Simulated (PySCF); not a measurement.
SMILES CO[Si]([CH2])(C)OC, doublet (GFN2-xTB optimised geometry):

```
18

C     -1.546    -2.159     1.429
Si    -0.871    -1.179     0.000
C     -1.575     0.593     0.000
O      0.768    -1.179     0.000
C      1.633    -0.694     0.982
O     -1.314    -1.745    -1.455
C     -0.960    -2.961    -2.048
H     -2.488    -2.676     1.375
H     -1.140    -2.097     2.425
H     -1.141     1.179    -0.804
H     -1.354     1.092     0.938
H     -2.651     0.593    -0.130
H      1.408     0.347     1.224
H      2.651    -0.761     0.595
H      1.557    -1.289     1.895
H     -1.417    -3.796    -1.511
H     -1.325    -2.949    -3.075
H      0.123    -3.094    -2.047
```

Computed with unrestricted B3LYP/def2-SVP (PySCF 2.14.0).

Question: What are the frontier orbital energies (α orbitals alone; a β orbital can be the lowest empty one) and the dipole moment?

Answer: HOMO-2 -7.66 eV, HOMO-1 -7.45 eV, HOMO -6.47 eV, LUMO 1.28 eV, LUMO+1 2.03 eV; dipole moment 1.47 D.

On the same geometry unrestricted PBE/def2-SVP (PySCF) gives HOMO-2 -6.31 eV, HOMO-1 -6.16 eV, HOMO -5.40 eV, LUMO 0.75 eV, LUMO+1 1.40 eV; dipole moment 1.34 D.

Meta-Löwdin charges at B3LYP/def2-SVP: C1 -0.47, Si2 1.25, C3 -0.56, O4 -0.61, C5 -0.06, O6 -0.60, C7 -0.06, H8 0.12, H9 0.11, H10 0.11, H11 0.10, H12 0.11, H13 0.08, H14 0.10, H15 0.08, H16 0.08, H17 0.10, H18 0.09.
